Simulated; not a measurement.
System: sum formula WOCl$_{2}$ (charge 0, triplet). The spin state was set by rule; other spins were not relaxed. SMILES: [O]=[W]([Cl])[Cl]
Structure (B3LYP-D3(BJ)/def2-TZVP minimum search):
```
W
O 1 1.6881
Cl 1 2.2896 2 119.28
Cl 1 2.2896 2 119.28 3 -180.00
```
Charge 0, spin multiplicity 3.

Wanted: vertical singlet-triplet gap (E(singlet) - E(triplet); the singlet is one closed-shell determinant, which may describe it poorly; each state is the SCF solution reached for its spin; the UHF <S^2> is 2.12 for the triplet (pure: 2.00); for the singlet the Hartree-Fock reference is unstable and T1 is 0.027), in eV. Cores are frozen in the correlated levels unless marked. UHF or UKS for open shells. Spin-orbit coupling is left out. Frozen are the shells of the preceding noble gas and the d and f shells that filled before the atom's block. Past Kr the def2 sets carry scalar-relativistic core potentials. CBS marks a two-point X^-3 extrapolation of the correlation energy; Hartree-Fock from the larger set. [CCSD(T)-MP2]/basis is that difference in the basis named.

```json
[
 {"level": "r2SCAN/def2-TZVPD", "program": "unnamed code", "vertical singlet-triplet gap (eV)": "(withheld)"},
 {"level": "PBE0/def2-TZVPD", "program": "unnamed code", "vertical singlet-triplet gap (eV)": "(withheld)"},
 {"level": "BHLYP/def2-TZVPD", "program": "unnamed code", "vertical singlet-triplet gap (eV)": "0.40"},
 {"level": "CAM-B3LYP/def2-TZVPD", "program": "unnamed code", "vertical singlet-triplet gap (eV)": "0.30"},
 {"level": "wB97M-V/def2-TZVPD", "program": "unnamed code", "vertical singlet-triplet gap (eV)": "(withheld)"},
 {"level": "wB97X-V/def2-TZVPD", "program": "unnamed code", "vertical singlet-triplet gap (eV)": "0.22"},
 {"level": "B2PLYP/def2-TZVPD", "program": "unnamed code", "vertical singlet-triplet gap (eV)": "0.22"},
 {"level": "SCS-MP2/def2-SVPD", "program": "unnamed code", "vertical singlet-triplet gap (eV)": "-0.06"},
 {"level": "CCSD/def2-SVPD", "program": "unnamed code", "vertical singlet-triplet gap (eV)": "0.40"},
 {"level": "CCSD/def2-TZVPPD", "program": "unnamed code", "vertical singlet-triplet gap (eV)": "0.36"},
 {"level": "RI-MP2/CBS(def2-TZVPPD,def2-QZVPPD)+[CCSD(T)-MP2]/def2-TZVPPD", "program": "unnamed code", "vertical singlet-triplet gap (eV)": "(withheld)"}
]
```

**Question.** Complete the blanks.

**Answer.** 
- r2SCAN/def2-TZVPD, vertical singlet-triplet gap (eV): 0.47
- PBE0/def2-TZVPD, vertical singlet-triplet gap (eV): 0.46
- wB97M-V/def2-TZVPD, vertical singlet-triplet gap (eV): 0.26
- RI-MP2/CBS(def2-TZVPPD,def2-QZVPPD)+[CCSD(T)-MP2]/def2-TZVPPD, vertical singlet-triplet gap (eV): 0.20
